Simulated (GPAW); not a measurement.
# S/Pd(110): work function by functional and basis, part 2 of 2

Aim: the work function of both faces of S/Pd(110), and its spread over functionals and bases.

GPAW 26.7.0; GPAW, PAW setups; slab in vacuum, relaxation (the session's first sound run).

So far, upper work function (eV): step 2 (relaxing the atoms, PBE, GPAW) 4.81; step 3 (plane waves, PBE) 4.81; step 4 (self-consistent run: xc = "revPBE") 4.70; step 5 (OptPBE vdW: xc = "optPBE-vdW", GPAW, PAW setups, GPAW) 5.02; step 6 (self-consistent run: xc = "LDA") 5.09.

## 7. Self-consistent run: xc = "vdW-DF2"

The same geometry under vdW-DF2, to see how far the functional moves the levels against the vacuum (the van der Waals functionals take revPBE setups).

The input, run.py:

```python
import json
import numpy as np
from ase import Atoms
from gpaw import GPAW, PW

slab = Atoms(
    ['Pd', 'Pd', 'Pd', 'Pd', 'Pd', 'S'],
    positions=[
        [0.00000, 0.00000, 8.00000],
        [1.94500, 1.37532, 9.37532],
        [0.00000, 0.00000, 10.75065],
        [1.94500, 1.37532, 12.19783],
        [-0.00000, 0.00000, 13.80199],
        [1.94500, 1.37532, 14.52242]],
    cell=[[3.89, 0.0, 0.0], [0.0, 2.75065, 0.0], [0.0, 0.0, 22.44432]],
    pbc=[True, True, False])

slab.calc = GPAW(mode=PW(400), xc='vdW-DF2', kpts={'size': (8, 11, 1), 'gamma': True},
                 occupations={'name': 'fermi-dirac', 'width': 0.1}, nbands='160%',
                 convergence={'density': 1e-05}, maxiter=200,
                 poissonsolver={'dipolelayer': 'xy'},
                 symmetry={'tolerance': 1e-3}, txt='slab.txt')
result = {}
energy = slab.get_potential_energy()
fermi = slab.calc.get_fermi_level()
v = slab.calc.get_electrostatic_potential().mean((0, 1)) - fermi
n = slab.calc.get_pseudo_density().mean((0, 1))
L = slab.cell[2, 2]
z = np.arange(len(v)) * L / len(v)
low, high = slab.positions[:, 2].min(), slab.positions[:, 2].max()
below, above = np.interp([low - 5.8, high + 5.8], z, v)
slopes = [np.interp(x, z, np.gradient(v, z)) for x in (low - 5.8, high + 5.8)]
eps = np.array([[slab.calc.get_eigenvalues(k, s) for k in range(len(slab.calc.get_ibz_k_points()))]
                for s in range(slab.calc.get_number_of_spins())]) - fermi
top, bottom = eps[eps < 0].max(), eps[eps > 0].min()
dipole = slab.get_dipole_moment()[2]
print(f'energy {energy:.4f} eV, Fermi level {fermi:.4f} eV, dipole {dipole:.5f} e A')
print(f'potential 5.8 A off the faces, from the Fermi level: lower {below:.4f} eV, upper {above:.4f} eV')
print(f'slope of the potential there: lower {slopes[0]:.5f}, upper {slopes[1]:.5f} eV/A')
print(f'nearest levels on the mesh: {top:.4f} and {bottom:.4f} eV')
print('magnetic moment', round(slab.get_magnetic_moment(), 3))
result.update(energy=energy, fermi=fermi, dipole=dipole, below=below, above=above, slopes=slopes, edges=[top, bottom],
              z=z.tolist(), v=v.tolist(), n=n.tolist(), positions=slab.positions.tolist(),
              forces=slab.get_forces(apply_constraint=False).tolist(), moments=slab.get_magnetic_moments().tolist())
json.dump(result, open('result.json', 'w'))
```

Command:

```
$ OMP_NUM_THREADS=1 OPENBLAS_NUM_THREADS=1 python run.py
```

What it wrote:

```text
energy -500.5324 eV, Fermi level 0.3627 eV, dipole -0.00173 e A
potential 5.8 A off the faces, from the Fermi level: lower 5.0997 eV, upper 5.1296 eV
slope of the potential there: lower -0.00007, upper 0.00003 eV/A
nearest levels on the mesh: -0.0062 and 0.0038 eV
magnetic moment 0.0
```

Elapsed: 21 min, on 1 thread of Arm Neoverse V1, shared host; peak memory 0.49 GiB.

This step gave:

| Quantity | Value |
| --- | --- |
| dipole along the normal | -0.001725 e·Å |
| levels nearest the Fermi level on the mesh | -0.006185, 0.003843 eV from the Fermi level |
| upper work function | 5.130 eV |
| lower work function | 5.100 eV |

The electrostatic potential energy of an electron (without an applied field's), less the Fermi level, planar mean oscillates, so the rows of the table below give means over windows of 1.39 Å about each position, cut where the curve ends. Its maxima inside the range that stand out by 2 % of the span (Å: eV): 8.7: -5.72, 10.0: -5.97, 11.4: -5.21, 12.9: -3.76. Its minima: 8.0: -12.6, 9.4: -13.4, 10.8: -13.3, 12.2: -13.2, 14.4: -20.4.

Table of electrostatic potential energy of an electron (without an applied field's), less the Fermi level, planar mean by z; means over each step:

z (Å), electrostatic potential energy of an electron (without an applied field's), less the Fermi level, planar mean (eV) and a bar from the least value:
```
     0.69        5.1 ##############################
     2.08        5.1 ##############################
     3.48        5.1 ##############################
     4.87        5.1 ##############################
     6.26        4.5 #############################
     7.65       -6.0 ############
     9.04       -9.5 ######
    10.43       -9.6 ######
    11.82       -9.0 #######
    13.21       -8.8 #######
    14.60      -13.3 
    15.99        4.1 ############################
    17.38        5.1 ##############################
    18.77        5.1 ##############################
    20.16        5.1 ##############################
    21.55        5.1 ##############################
```

The upper face's work function is 5.130 eV, against 4.808 eV in the first plane-wave PBE run at this geometry.

## 8. Self-consistent run: xc = "RPBE"

The same geometry under RPBE, to see how far the functional moves the levels against the vacuum.

run.py, as its differences from that of step 7:

```diff
@@ -17,3 +17,3 @@
 
-slab.calc = GPAW(mode=PW(400), xc='vdW-DF2', kpts={'size': (8, 11, 1), 'gamma': True},
+slab.calc = GPAW(mode=PW(400), xc='RPBE', kpts={'size': (8, 11, 1), 'gamma': True},
                  occupations={'name': 'fermi-dirac', 'width': 0.1}, nbands='160%',
```

What it wrote:

```text
energy -18.9804 eV, Fermi level 0.6991 eV, dipole -0.01398 e A
potential 5.8 A off the faces, from the Fermi level: lower 4.4569 eV, upper 4.6937 eV
slope of the potential there: lower -0.00004, upper 0.00001 eV/A
nearest levels on the mesh: -0.0066 and 0.0069 eV
magnetic moment 0.0
```

Elapsed: 9.4 min, on 1 thread; peak memory 0.35 GiB.

Numbers from this step:

| Quantity | Value |
| --- | --- |
| dipole along the normal | -0.01398 e·Å |
| levels nearest the Fermi level on the mesh | -0.006640, 0.006930 eV from the Fermi level |
| upper work function | 4.694 eV |
| lower work function | 4.457 eV |

The electrostatic potential energy of an electron (without an applied field's), less the Fermi level, planar mean oscillates, so the rows of the table below give means over windows of 1.39 Å about each position, cut where the curve ends. Its maxima inside the range that stand out by 2 % of the span (Å: eV): 8.7: -5.69, 10.0: -5.92, 11.4: -5.16, 12.9: -3.64. Its minima: 8.0: -12.7, 9.4: -13.3, 10.8: -13.2, 12.2: -13.1, 14.4: -20.6.

Electrostatic potential energy of an electron (without an applied field's), less the Fermi level, planar mean against z; means over each step:

z (Å), electrostatic potential energy of an electron (without an applied field's), less the Fermi level, planar mean (eV) and a bar from the least value:
```
     0.69        4.5 ##############################
     2.08        4.5 ##############################
     3.48        4.5 ##############################
     4.87        4.4 ##############################
     6.26        4.0 #############################
     7.65       -6.2 ############
     9.04       -9.4 #######
    10.43       -9.5 #######
    11.82       -9.0 #######
    13.21       -8.7 ########
    14.60      -13.5 
    15.99        3.8 ############################
    17.38        4.7 ##############################
    18.77        4.7 ##############################
    20.16        4.7 ##############################
    21.55        4.7 ##############################
```

The upper face's work function is 4.694 eV, against 4.808 eV in the first plane-wave PBE run at this geometry.

## 9. Real-space grid: mode = "fd"

A real-space grid is a second complete basis, so it checks the plane-wave result.

run.py, as its differences from that of step 8:

```diff
@@ -3,3 +3,3 @@
 from ase import Atoms
-from gpaw import GPAW, PW
+from gpaw import GPAW
 
@@ -17,3 +17,3 @@
 
-slab.calc = GPAW(mode=PW(400), xc='RPBE', kpts={'size': (8, 11, 1), 'gamma': True},
+slab.calc = GPAW(mode='fd', h=0.18, xc='PBE', kpts={'size': (8, 11, 1), 'gamma': True},
                  occupations={'name': 'fermi-dirac', 'width': 0.1}, nbands='160%',
```

What it wrote:

```text
energy -22.6172 eV, Fermi level -4.7265 eV, dipole -0.00947 e A
potential 5.8 A off the faces, from the Fermi level: lower 4.6464 eV, upper 4.8066 eV
slope of the potential there: lower -0.00001, upper 0.00000 eV/A
nearest levels on the mesh: -0.0067 and 0.0068 eV
magnetic moment 0.0
```

Wall time 43 min (1 thread); peak memory 1.9 GiB.

This step gave:

| Item | Value |
| --- | --- |
| dipole along the normal | -0.009473 e·Å |
| levels nearest the Fermi level on the mesh | -0.006711, 0.006797 eV from the Fermi level |
| upper work function | 4.807 eV |
| lower work function | 4.646 eV |

The electrostatic potential energy of an electron (without an applied field's), less the Fermi level, planar mean oscillates, so the rows of the table below give means over windows of 1.45 Å about each position, cut where the curve ends. Its maxima inside the range that stand out by 2 % of the span (Å: eV): 8.7: -5.55, 10.0: -5.81, 11.5: -5.00, 12.9: -3.50. Its minima: 8.1: -12.6, 9.4: -13.2, 10.8: -13.2, 12.2: -13.0, 14.4: -20.5.

Table of electrostatic potential energy of an electron (without an applied field's), less the Fermi level, planar mean by z; means over each step:

```
z (Å)  electrostatic potential energy of an electron (without an applied field's), less the Fermi level, planar mean (eV)
 0.72                                                                                                                4.65
 2.17                                                                                                                4.65
 3.62                                                                                                                4.65
 5.07                                                                                                                4.62
 6.52                                                                                                                3.57
 7.97                                                                                                               -7.82
 9.42                                                                                                               -9.21
10.87                                                                                                               -9.05
12.32                                                                                                               -8.49
13.77                                                                                                               -14.3
15.22                                                                                                               -3.41
16.67                                                                                                                4.70
18.12                                                                                                                4.81
19.57                                                                                                                4.81
21.02                                                                                                                4.81
```

The upper face's work function is 4.807 eV, against 4.808 eV in the first plane-wave PBE run at this geometry.

## 10. Atomic orbitals: mode = "lcao"

Atom-centred orbitals end a few angstrom from the surface, which tests how much the density's tail matters.

run.py, as its differences from that of step 9:

```diff
@@ -17,4 +17,4 @@
 
-slab.calc = GPAW(mode='fd', h=0.18, xc='PBE', kpts={'size': (8, 11, 1), 'gamma': True},
-                 occupations={'name': 'fermi-dirac', 'width': 0.1}, nbands='160%',
+slab.calc = GPAW(mode='lcao', basis='dzp', h=0.18, xc='PBE', kpts={'size': (8, 11, 1), 'gamma': True},
+                 occupations={'name': 'fermi-dirac', 'width': 0.1}, nbands='120%',
                  convergence={'density': 1e-05}, maxiter=200,
```

What it wrote:

```text
energy -19.7691 eV, Fermi level -4.7824 eV, dipole -0.01461 e A
potential 5.8 A off the faces, from the Fermi level: lower 4.6588 eV, upper 4.9059 eV
slope of the potential there: lower -0.00025, upper 0.00002 eV/A
nearest levels on the mesh: -0.0031 and 0.0073 eV
magnetic moment 0.0
```

The job ended after 58 min (1 thread; peak memory 0.57 GiB).

Numbers from this step:

```
dipole along the normal                    : -0.01461 e·Å
levels nearest the Fermi level on the mesh : -0.003079, 0.007329 eV from the Fermi level
upper work function                        : 4.906 eV
lower work function                        : 4.659 eV
```

The upper face's work function is 4.906 eV, against 4.808 eV in the first plane-wave PBE run at this geometry.

## 11. All levels side by side

Times are for 1 thread of Arm Neoverse V1, shared host. The runs compared:

```csv
no.,run,upper work function (eV),lower work function (eV),time,memory (GiB)
1,pw,4.808,4.647,8.8 min,0.35
2,revPBE,4.700,4.475,9 min,0.35
3,optPBE vdW,5.016,4.855,9 min,0.49
4,LDA,5.094,5.057,8.2 min,0.35
5,vdW DF2,5.130,5.100,21 min,0.49
6,RPBE,4.694,4.457,9.4 min,0.35
7,fd,4.807,4.646,43 min,1.9
8,lcao,4.906,4.659,58 min,0.57
```

## 12. Side by side

Results and costs are gathered.

This step: comparison of work functions, dipole and cost (GPAW 26.7.0).

Ladder, by row:

| step | code | work function, upper (eV) | work function, lower (eV) | dipole (e Å) | wall time (s) | peak memory (GiB) | threads |
| --- | --- | --- | --- | --- | --- | --- | --- |
| pw | GPAW | 4.808 | 4.647 | -0.009468 | 528 | 0.35 | 1 |
| revPBE | GPAW | 4.7 | 4.475 | -0.01328 | 538 | 0.35 | 1 |
| optPBE-vdW | GPAW | 5.016 | 4.855 | -0.009496 | 540.5 | 0.49 | 1 |
| LDA | GPAW | 5.094 | 5.057 | -0.002155 | 493 | 0.35 | 1 |
| vdW-DF2 | GPAW | 5.13 | 5.1 | -0.001725 | 1261 | 0.49 | 1 |
| RPBE | GPAW | 4.694 | 4.457 | -0.01398 | 563.4 | 0.35 | 1 |
| fd | GPAW | 4.807 | 4.646 | -0.009473 | 2564 | 1.89 | 1 |
| lcao | GPAW | 4.906 | 4.659 | -0.01461 | 3462 | 0.57 | 1 |

## 13. Results

| Property | Result |
| --- | --- |
| work function, upper and lower face | 4.808 and 4.647 eV |
| dipole along the normal | -0.00947 e Å |

What this shows: With plane waves and PBE the work function is 4.81 eV on the upper face and 4.65 eV on the lower. The two faces differ by 0.16 eV, the step that the slab's dipole makes (e p/(ε0 A) gives 0.16 eV), so the dipole layer is needed. Over the sound runs of the table the upper face's work function spans 4.694 (RPBE) to 5.130 eV (vdW-DF2). The cell of 10.7 Å² holds one S, started on one chosen site; other sites and coverages weren't tried. The in-plane lattice was kept as typed, which isn't the functional's own and leaves some strain; spin-orbit coupling and temperature are left out.

[Logs are printed without paths, hosts, clocks, repeated set-up lines and the standing remarks that a program may print on its own settings, such as how far it seeks lower states.]

[Hosts, paths, dates, database ids (printed as entryN), source tags and the programs' standing remarks are cut or masked in the printed files.]
